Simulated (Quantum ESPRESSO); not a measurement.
# Complex bands of NaBeBr3 (cubic perovskite type) under compression and tension, part 2 of 4

How does squeezing or stretching NaBeBr3 (cubic perovskite type) change its quality as a tunnel barrier?

Quantum ESPRESSO 7.5; plane-wave DFT, PBE, GBRV ultrasoft pseudopotentials.

So far: Starting point; Ground state, a = 4.586 Å.

The structure was built from a prototype and need not be the compound's stable phase.

## Step 3: Complex band structure, a = 4.586 Å

Level of this step: complex band structure by pwcond; plane-wave DFT, PBE, GBRV ultrasoft pseudopotentials (Quantum ESPRESSO).

ikind = 0 solves one period of the crystal for all kz, real and complex, at each energy and k across. ewind and epsproj trim the two-dimensional plane-wave basis; nz1 sets the subslabs.

a0.cbs.in reads:

```
&inputcond
  outdir = './out'
  prefixl = 'a0.scf'
  band_file = 'a0.cbs'
  ikind = 0
  ewind = 4.0
  epsproj = 1e-05
  nz1 = 7
  energy0 = 5.98
  denergy = -0.23
/
3
  0.00000000 0.00000000 1.00000000
  0.50000000 0.00000000 1.00000000
  0.50000000 0.50000000 1.00000000
31
```

Run with:

```console
OMP_NUM_THREADS=1 mpirun -n 4 pwcond.x -in a0.cbs.in > a0.cbs.out
```

The log of the run:

```text
[banner, memory and clock lines left out]
Program PWCOND v.7.5 starts

          URL

     ./out/a0.scf.save/

     IMPORTANT: XC functional enforced from input :
     Exchange-correlation= PBE
                           (   1   4   3   4   0   0   0)
     Any further DFT definition will be discarded
     Please, verify this is what you really want

     Reading collected, re-writing distributed wavefunctions

===== INPUT FILE containing the left lead =====

     GEOMETRY:

     lattice parameter (alat)  =       8.6663  a.u.
     the volume                =     650.8767 (a.u.)^3
     the cross section         =      75.1045 (a.u.)^2
     l of the unit cell        =       1.0000 (alat)
     number of atoms/cell      =            5
     number of atomic types    =            3

     crystal axes: (cart. coord. in units of alat)
               a(1) = (  1.0000  0.0000  0.0000 )
               a(2) = (  0.0000  1.0000  0.0000 )
               a(3) = (  0.0000  0.0000  1.0000 )

   Cartesian axes

     site n.     atom                  positions (alat units)
          1        Na     tau(  1)=(  0.0000  0.0000  1.0000  )
          2        Br     tau(  2)=(  0.5000  0.5000  1.0000  )
          3        Be     tau(  3)=(  0.5000  0.5000  0.5000  )
          4        Br     tau(  4)=(  0.5000  0.0000  0.5000  )
          5        Br     tau(  5)=(  0.0000  0.5000  0.5000  )

     nr1s                      =           36
     nr2s                      =           36
     nr3s                      =           36
     nr1sx                     =           36
     nr2sx                     =           36
     nr3sx                     =           36
     nr1                       =           40
     nr2                       =           40
     nr3                       =           40
     nr1x                      =           40
     nr2x                      =           40
     nr3x                      =           40

 _______________________________
  Radii of nonlocal spheres:

     type       ibeta     ang. mom.          radius (alat units)
       Na         1         0                    0.2329
       Na         2         0                    0.2329
       Na         3         1                    0.2329
       Na         4         1                    0.2329
       Na         5         2                    0.2329
       Br         1         0                    0.2321
       Br         2         0                    0.2321
       Br         3         1                    0.2321
       Br         4         1                    0.2321
       Br         5         2                    0.2321
       Br         6         2                    0.2321
       Be         1         0                    0.1865
       Be         2         0                    0.1865
       Be         3         0                    0.1865
       Be         4         1                    0.1865
       Be         5         1                    0.1865
       Be         6         2                    0.1865
----- General information -----

----- Complex band structure calculation -----

     nrx                       =           36
     nry                       =           36
     nz1                       =            7

     energy0               =         6.0E+00
     denergy               =        -2.3E-01
     nenergy               =         31
     ecut2d                =         4.0E+01
     ewind                 =         4.0E+00
     epsproj               =         1.0E-05

     number of k_|| points=    3
                       cryst. coord.
        k(    1) = (   0.0000000   0.0000000), wk =   0.3333333
        k(    2) = (   0.5000000   0.0000000), wk =   0.3333333
        k(    3) = (   0.5000000   0.5000000), wk =   0.3333333
----- Information about left lead -----

     nocros                   =           31
     noins                    =           50
     norb                     =          112
     norbf                    =          112
     nrz                      =           36

      iorb      type   ibeta   ang. mom.   m       position (alat)
        1        1       1        0        1   taunew(   1)=(  0.0000  0.0000  0.0000)
        2        1       2        0        1   taunew(   2)=(  0.0000  0.0000  0.0000)
        3        1       3        1        1   taunew(   3)=(  0.0000  0.0000  0.0000)
        4        1       3        1        2   taunew(   4)=(  0.0000  0.0000  0.0000)
        5        1       3        1        3   taunew(   5)=(  0.0000  0.0000  0.0000)
        6        1       4        1        1   taunew(   6)=(  0.0000  0.0000  0.0000)
        7        1       4        1        2   taunew(   7)=(  0.0000  0.0000  0.0000)
        8        1       4        1        3   taunew(   8)=(  0.0000  0.0000  0.0000)
        9        1       5        2        1   taunew(   9)=(  0.0000  0.0000  0.0000)
       10        1       5        2        2   taunew(  10)=(  0.0000  0.0000  0.0000)
       11        1       5        2        3   taunew(  11)=(  0.0000  0.0000  0.0000)
       12        1       5        2        4   taunew(  12)=(  0.0000  0.0000  0.0000)
       13        1       5        2        5   taunew(  13)=(  0.0000  0.0000  0.0000)
       14        2       1        0        1   taunew(  14)=(  0.5000  0.5000  0.0000)
       15        2       2        0        1   taunew(  15)=(  0.5000  0.5000  0.0000)
       16        2       3        1        1   taunew(  16)=(  0.5000  0.5000  0.0000)
       17        2       3        1        2   taunew(  17)=(  0.5000  0.5000  0.0000)
       18        2       3        1        3   taunew(  18)=(  0.5000  0.5000  0.0000)
       19        2       4        1        1   taunew(  19)=(  0.5000  0.5000  0.0000)
       20        2       4        1        2   taunew(  20)=(  0.5000  0.5000  0.0000)
       21        2       4        1        3   taunew(  21)=(  0.5000  0.5000  0.0000)
       22        2       5        2        1   taunew(  22)=(  0.5000  0.5000  0.0000)
       23        2       5        2        2   taunew(  23)=(  0.5000  0.5000  0.0000)
       24        2       5        2        3   taunew(  24)=(  0.5000  0.5000  0.0000)
       25        2       5        2        4   taunew(  25)=(  0.5000  0.5000  0.0000)
       26        2       5        2        5   taunew(  26)=(  0.5000  0.5000  0.0000)
       27        2       6        2        1   taunew(  27)=(  0.5000  0.5000  0.0000)
       28        2       6        2        2   taunew(  28)=(  0.5000  0.5000  0.0000)
       29        2       6        2        3   taunew(  29)=(  0.5000  0.5000  0.0000)
       30        2       6        2        4   taunew(  30)=(  0.5000  0.5000  0.0000)
[...]
40        3       5        1        3   taunew(  40)=(  0.5000  0.5000  0.5000)
       41        3       6        2        1   taunew(  41)=(  0.5000  0.5000  0.5000)
       42        3       6        2        2   taunew(  42)=(  0.5000  0.5000  0.5000)
       43        3       6        2        3   taunew(  43)=(  0.5000  0.5000  0.5000)
       44        3       6        2        4   taunew(  44)=(  0.5000  0.5000  0.5000)
       45        3       6        2        5   taunew(  45)=(  0.5000  0.5000  0.5000)
       46        2       1        0        1   taunew(  46)=(  0.5000  0.0000  0.5000)
       47        2       2        0        1   taunew(  47)=(  0.5000  0.0000  0.5000)
       48        2       3        1        1   taunew(  48)=(  0.5000  0.0000  0.5000)
       49        2       3        1        2   taunew(  49)=(  0.5000  0.0000  0.5000)
       50        2       3        1        3   taunew(  50)=(  0.5000  0.0000  0.5000)
       51        2       4        1        1   taunew(  51)=(  0.5000  0.0000  0.5000)
       52        2       4        1        2   taunew(  52)=(  0.5000  0.0000  0.5000)
       53        2       4        1        3   taunew(  53)=(  0.5000  0.0000  0.5000)
       54        2       5        2        1   taunew(  54)=(  0.5000  0.0000  0.5000)
       55        2       5        2        2   taunew(  55)=(  0.5000  0.0000  0.5000)
       56        2       5        2        3   taunew(  56)=(  0.5000  0.0000  0.5000)
       57        2       5        2        4   taunew(  57)=(  0.5000  0.0000  0.5000)
       58        2       5        2        5   taunew(  58)=(  0.5000  0.0000  0.5000)
       59        2       6        2        1   taunew(  59)=(  0.5000  0.0000  0.5000)
       60        2       6        2        2   taunew(  60)=(  0.5000  0.0000  0.5000)
       61        2       6        2        3   taunew(  61)=(  0.5000  0.0000  0.5000)
       62        2       6        2        4   taunew(  62)=(  0.5000  0.0000  0.5000)
       63        2       6        2        5   taunew(  63)=(  0.5000  0.0000  0.5000)
       64        2       1        0        1   taunew(  64)=(  0.0000  0.5000  0.5000)
       65        2       2        0        1   taunew(  65)=(  0.0000  0.5000  0.5000)
       66        2       3        1        1   taunew(  66)=(  0.0000  0.5000  0.5000)
       67        2       3        1        2   taunew(  67)=(  0.0000  0.5000  0.5000)
       68        2       3        1        3   taunew(  68)=(  0.0000  0.5000  0.5000)
       69        2       4        1        1   taunew(  69)=(  0.0000  0.5000  0.5000)
       70        2       4        1        2   taunew(  70)=(  0.0000  0.5000  0.5000)
       71        2       4        1        3   taunew(  71)=(  0.0000  0.5000  0.5000)
       72        2       5        2        1   taunew(  72)=(  0.0000  0.5000  0.5000)
       73        2       5        2        2   taunew(  73)=(  0.0000  0.5000  0.5000)
       74        2       5        2        3   taunew(  74)=(  0.0000  0.5000  0.5000)
       75        2       5        2        4   taunew(  75)=(  0.0000  0.5000  0.5000)
       76        2       5        2        5   taunew(  76)=(  0.0000  0.5000  0.5000)
       77        2       6        2        1   taunew(  77)=(  0.0000  0.5000  0.5000)
       78        2       6        2        2   taunew(  78)=(  0.0000  0.5000  0.5000)
       79        2       6        2        3   taunew(  79)=(  0.0000  0.5000  0.5000)
       80        2       6        2        4   taunew(  80)=(  0.0000  0.5000  0.5000)
       81        2       6        2        5   taunew(  81)=(  0.0000  0.5000  0.5000)
       82        1       1        0        1   taunew(  82)=(  0.0000  0.0000  1.0000)
       83        1       2        0        1   taunew(  83)=(  0.0000  0.0000  1.0000)
       84        1       3        1        1   taunew(  84)=(  0.0000  0.0000  1.0000)
       85        1       3        1        2   taunew(  85)=(  0.0000  0.0000  1.0000)
       86        1       3        1        3   taunew(  86)=(  0.0000  0.0000  1.0000)
       87        1       4        1        1   taunew(  87)=(  0.0000  0.0000  1.0000)
       88        1       4        1        2   taunew(  88)=(  0.0000  0.0000  1.0000)
       89        1       4        1        3   taunew(  89)=(  0.0000  0.0000  1.0000)
       90        1       5        2        1   taunew(  90)=(  0.0000  0.0000  1.0000)
       91        1       5        2        2   taunew(  91)=(  0.0000  0.0000  1.0000)
       92        1       5        2        3   taunew(  92)=(  0.0000  0.0000  1.0000)
       93        1       5        2        4   taunew(  93)=(  0.0000  0.0000  1.0000)
       94        1       5        2        5   taunew(  94)=(  0.0000  0.0000  1.0000)
       95        2       1        0        1   taunew(  95)=(  0.5000  0.5000  1.0000)
       96        2       2        0        1   taunew(  96)=(  0.5000  0.5000  1.0000)
       97        2       3        1        1   taunew(  97)=(  0.5000  0.5000  1.0000)
       98        2       3        1        2   taunew(  98)=(  0.5000  0.5000  1.0000)
       99        2       3        1        3   taunew(  99)=(  0.5000  0.5000  1.0000)
      100        2       4        1        1   taunew( 100)=(  0.5000  0.5000  1.0000)
      101        2       4        1        2   taunew( 101)=(  0.5000  0.5000  1.0000)
      102        2       4        1        3   taunew( 102)=(  0.5000  0.5000  1.0000)
      103        2       5        2        1   taunew( 103)=(  0.5000  0.5000  1.0000)
      104        2       5        2        2   taunew( 104)=(  0.5000  0.5000  1.0000)
      105        2       5        2        3   taunew( 105)=(  0.5000  0.5000  1.0000)
      106        2       5        2        4   taunew( 106)=(  0.5000  0.5000  1.0000)
      107        2       5        2        5   taunew( 107)=(  0.5000  0.5000  1.0000)
      108        2       6        2        1   taunew( 108)=(  0.5000  0.5000  1.0000)
      109        2       6        2        2   taunew( 109)=(  0.5000  0.5000  1.0000)
      110        2       6        2        3   taunew( 110)=(  0.5000  0.5000  1.0000)
      111        2       6        2        4   taunew( 111)=(  0.5000  0.5000  1.0000)
      112        2       6        2        5   taunew( 112)=(  0.5000  0.5000  1.0000)
 ngper, shell number =          241          35
 ngper, n2d =          241         194
---  E-Ef =    5.9800000  k =    0.0000000   0.0000000
---  ie =          1  ik =          1
 Nchannels of the left tip =            0
 Right moving states:
   k1(2pi/a)   k2(2pi/a)   E-Ef (eV)
 Left moving states:
   k1(2pi/a)   k2(2pi/a)   E-Ef (eV)

---  E-Ef =    5.7500000  k =    0.0000000   0.0000000
---  ie =          2  ik =          1
 Nchannels of the left tip =            0
 Right moving states:
   k1(2pi/a)   k2(2pi/a)   E-Ef (eV)
 Left moving states:
   k1(2pi/a)   k2(2pi/a)   E-Ef (eV)
[... further energies and points left out ...]
---  E-Ef =   -0.6900000  k =    0.5000000   0.5000000
---  ie =         30  ik =          3
 Nchannels of the left tip =            2
 Right moving states:
   k1(2pi/a)   k2(2pi/a)   E-Ef (eV)
   0.2893228  -0.0000000  -0.6900000
   0.2893228  -0.0000000  -0.6900000
 Left moving states:
   k1(2pi/a)   k2(2pi/a)   E-Ef (eV)
  -0.2893229  -0.0000000  -0.6900000
  -0.2893229  -0.0000000  -0.6900000

---  E-Ef =   -0.9200000  k =    0.5000000   0.5000000
---  ie =         31  ik =          3
 Nchannels of the left tip =            2
 Right moving states:
   k1(2pi/a)   k2(2pi/a)   E-Ef (eV)
   0.2512993  -0.0000000  -0.9200000
   0.2512993  -0.0000000  -0.9200000
 Left moving states:
   k1(2pi/a)   k2(2pi/a)   E-Ef (eV)
  -0.2512994  -0.0000000  -0.9200000
  -0.2512994  -0.0000000  -0.9200000

Note: The following floating-point exceptions are signalling: IEEE_UNDERFLOW_FLAG IEEE_DENORMAL
Note: The following floating-point exceptions are signalling: IEEE_UNDERFLOW_FLAG IEEE_DENORMAL
Note: The following floating-point exceptions are signalling: IEEE_UNDERFLOW_FLAG IEEE_DENORMAL
Note: The following floating-point exceptions are signalling: IEEE_UNDERFLOW_FLAG IEEE_DENORMAL
```

Run time: 3.5 min. Hardware: 4 MPI ranks of Intel Xeon Platinum 8488C (Sapphire Rapids), shared host; peak memory 0.41 GiB; 14 min of CPU time.

Read from the output:

* peak of the smallest κ at (1/2, 0): 0.344 Å⁻¹
* peak of the smallest κ at (1/2, 1/2): 0.229 Å⁻¹

K across = (0, 0) in the cell's reciprocal vectors; values within 0.0025 1/Å of each other count once, columns are sorted by size at each energy, a dash where no further value was kept. The Im kz of the slowest decaying states by energy, zero at the highest filled level of the SCF mesh:

| energy (eV) | decay 1 (Å⁻¹) | decay 2 (Å⁻¹) | decay 3 (Å⁻¹) |
| --- | --- | --- | --- |
| -0.92 | 0.108 | 0.178 | 0.364 |
| -0.69 | 0.164 | 0.252 | 0.397 |
| -0.46 | 0.199 | 0.295 | 0.421 |
| -0.23 | 0.222 | 0.327 | 0.409 |
| 0.00 | 0.235 | 0.351 | 0.376 |
| 0.23 | 0.234 | 0.345 | 0.37 |
| 0.46 | 0.209 | 0.324 | 0.385 |
| 0.69 | 0.151 | 0.316 | 0.397 |
| 0.92 | 0.313 | 0.406 | 0.482 |
| 1.15 | 0.312 | 0.414 | 0.484 |
| 1.38 | 0.309 | 0.419 | 0.484 |
| 1.61 | 0.305 | 0.423 | 0.483 |
| 1.84 | 0.298 | 0.425 | 0.481 |
| 2.07 | 0.289 | 0.425 | 0.477 |
| 2.30 | 0.278 | 0.424 | 0.471 |
| 2.76 | 0.246 | 0.419 | 0.457 |
| 2.99 | 0.224 | 0.414 | 0.449 |
| 3.22 | 0.196 | 0.408 | 0.439 |
| 3.45 | 0.159 | 0.4 | 0.428 |
| 3.68 | 0.101 | 0.392 | 0.415 |
| 3.91 | 0.382 | 0.401 | 0.788 |
| 4.14 | 0.37 | 0.386 | 0.751 |
| 4.37 | 0.357 | 0.369 | 0.713 |
| 4.60 | 0.342 | 0.35 | 0.671 |
| 4.83 | 0.325 | 0.329 | 0.627 |
| 5.06 | 0.306 | 0.58 | 0.654 |
| 5.29 | 0.279 | 0.283 | 0.527 |
| 5.52 | 0.249 | 0.257 | 0.469 |
| 5.75 | 0.044 | 0.212 | 0.226 |
| 5.98 | 0.02 | 0.165 | 0.187 |

K across = (1/2, 0) in the cell's reciprocal vectors; values within 0.0025 1/Å of each other count once, columns are sorted by size at each energy, a dash where no further value was kept. Table of Im kz of the slowest decaying states by energy, zero at the highest filled level of the SCF mesh:

| energy (eV) | decay 1 (Å⁻¹) | decay 2 (Å⁻¹) | decay 3 (Å⁻¹) |
| --- | --- | --- | --- |
| -0.92 | 0.19 | 0.214 | 0.264 |
| -0.69 | 0.23 | 0.266 | 0.317 |
| -0.23 | 0.279 | 0.334 | 0.378 |
| 0.00 | 0.07 | 0.296 | 0.358 |
| 0.46 | 0.236 | 0.32 | 0.394 |
| 0.69 | 0.279 | 0.328 | 0.407 |
| 1.15 | 0.339 | 0.427 | 0.436 |
| 1.38 | 0.342 | 0.361 | 0.434 |
| 1.61 | 0.344 | 0.378 | 0.435 |
| 2.07 | 0.343 | 0.401 | 0.426 |
| 2.30 | 0.341 | 0.407 | 0.418 |
| 2.76 | 0.331 | 0.397 | 0.41 |
| 2.99 | 0.323 | 0.382 | 0.406 |
| 3.45 | 0.3 | 0.341 | 0.387 |
| 3.68 | 0.283 | 0.31 | 0.357 |
| 3.91 | 0.258 | 0.265 | 0.272 |
| 4.37 | 0.102 | 0.165 | 0.4 |
| 4.60 | 0.189 | 0.247 | 0.389 |
| 5.06 | 0.331 | 0.341 | 0.363 |
| 5.29 | 0.283 | 0.328 | 0.347 |
| 5.75 | 0.146 | 0.22 | 0.311 |
| 5.98 | 0.15 | 0.262 | 0.289 |

K across = (1/2, 1/2) in the cell's reciprocal vectors; values within 0.0025 1/Å of each other count once, columns are sorted by size at each energy, a dash where no further value was kept. Im kz of the slowest decaying states against energy, zero at the highest filled level of the SCF mesh:

| energy (eV) | decay 1 (Å⁻¹) | decay 2 (Å⁻¹) | decay 3 (Å⁻¹) |
| --- | --- | --- | --- |
| -0.92 | 0.111 | 0.626 | 0.691 |
| -0.69 | 0.144 | 0.615 | 0.795 |
| -0.23 | 0.185 | 0.588 | 0.681 |
| 0.00 | 0.012 | 0.051 | 0.199 |
| 0.46 | 0.209 | 0.218 | 0.537 |
| 0.69 | 0.223 | 0.249 | 0.516 |
| 1.15 | 0.229 | 0.301 | 0.469 |
| 1.38 | 0.229 | 0.318 | 0.442 |
| 1.61 | 0.228 | 0.33 | 0.413 |
| 2.07 | 0.219 | 0.341 | 0.728 |
| 2.30 | 0.211 | 0.299 | 0.34 |
| 2.76 | 0.178 | 0.19 | 0.324 |
| 2.99 | 0.042 | 0.174 | 0.307 |
| 3.45 | 0.13 | 0.246 | 0.537 |
| 3.68 | 0.094 | 0.187 | 0.495 |
| 3.91 | 0.445 | 0.945 | 1.05 |
| 4.37 | 0.226 | 0.925 | 1.04 |
| 4.60 | 0.258 | 0.914 | 1.03 |
| 5.06 | 0.331 | 0.889 | 1.02 |
| 5.29 | 0.345 | 0.876 | 1.01 |
| 5.75 | 0.356 | 0.847 | 0.991 |
| 5.98 | 0.021 | 0.355 | 0.832 |

## Step 4: Self-consistent run, a = 4.733 Å

a1.scf.in reads:

```
&control
  prefix = 'a1.scf'
  outdir = './out'
  pseudo_dir = './pseudo'
  calculation = 'scf'
  tprnfor = .true.
/
&system
  ibrav = 0
  nat = 5
  ntyp = 3
  ecutwfc = 40
  ecutrho = 200
  occupations = 'fixed'
  nbnd = 21
/
&electrons
  conv_thr = 1e-09
  mixing_beta = 0.6
  electron_maxstep = 120
/
ATOMIC_SPECIES
  Na  22.9898  na_pbe_v1.5.uspp.F.UPF
  Br  79.9040  br_pbe_v1.4.uspp.F.UPF
  Be  9.0122  be_pbe_v1.4.uspp.F.UPF
CELL_PARAMETERS angstrom
  4.73300000000000 0.00000000000000 0.00000000000000
  0.00000000000000 4.73300000000000 0.00000000000000
  0.00000000000000 0.00000000000000 4.73300000000000
ATOMIC_POSITIONS crystal
  Na  0.000000000000 0.000000000000 0.000000000000
  Br  0.500000000000 0.500000000000 0.000000000000
  Be  0.500000000000 0.500000000000 0.500000000000
  Br  0.500000000000 0.000000000000 0.500000000000
  Br  0.000000000000 0.500000000000 0.500000000000
K_POINTS automatic
  6 6 6 0 0 0
```

Run with:

```console
OMP_NUM_THREADS=1 mpirun -n 4 pw.x -nk 4 -in a1.scf.in > a1.scf.out
```

The log of the run:

```text
[banner, memory and clock lines left out]
Program PWSCF v.7.5 starts
[...]
Message from routine setup:
[...]
number of electrons       =        34.00
     number of Kohn-Sham states=           21
     kinetic-energy cutoff     =      40.0000  Ry
     charge density cutoff     =     200.0000  Ry
[...]
number of k points=    20
[...]
Dense  grid:    34265 G-vectors     FFT dimensions: (  45,  45,  45)
[...]
Starting wfcs are   22 randomized atomic wfcs
[...]
estimated scf accuracy    <       0.06006051 Ry
[...]
estimated scf accuracy    <       0.00285270 Ry
[...]
estimated scf accuracy    <       0.00035581 Ry
[...]
estimated scf accuracy    <       0.00002014 Ry
[...]
estimated scf accuracy    <       0.00000110 Ry
[...]
estimated scf accuracy    <       0.00000036 Ry
[...]
estimated scf accuracy    <       0.00000004 Ry
[...]
highest occupied, lowest unoccupied level (ev):     4.8150    5.8259
!    total energy              =    -264.42993066 Ry
     estimated scf accuracy    <          1.0E-10 Ry
[...]
one-electron contribution =     -91.88710842 Ry
     hartree contribution      =      54.95709527 Ry
     xc contribution           =     -98.07219765 Ry
     ewald contribution        =    -129.42771986 Ry
     convergence has been achieved in   8 iterations
[...]
Total force =     0.000000     Total SCF correction =     0.000000
[...]
```

Elapsed: 6.9 s, on 4 MPI ranks; peak memory 0.41 GiB; 26 s of CPU time.

Read from the output:

```
free energy                          : -3597.7525 eV
valence top, on the run's zero       : 4.815 eV
conduction bottom, on the run's zero : 5.826 eV
gap by band count                    : 1.011 eV
```

[end of part 2 of 4]

[Logs are printed without paths, hosts, clocks, repeated set-up lines and the standing remarks that a program may print on its own settings, such as how far it seeks lower states.]

[Hosts, paths, dates, database ids (printed as entryN), source tags and the programs' standing remarks are cut or masked in the printed files.]

[Maps of the electrostatic potential energy from the unnamed code leave out the sawtooth potential of an applied field or a dipole correction, so their vacuum need not be flat; planar profiles and work functions include it.]
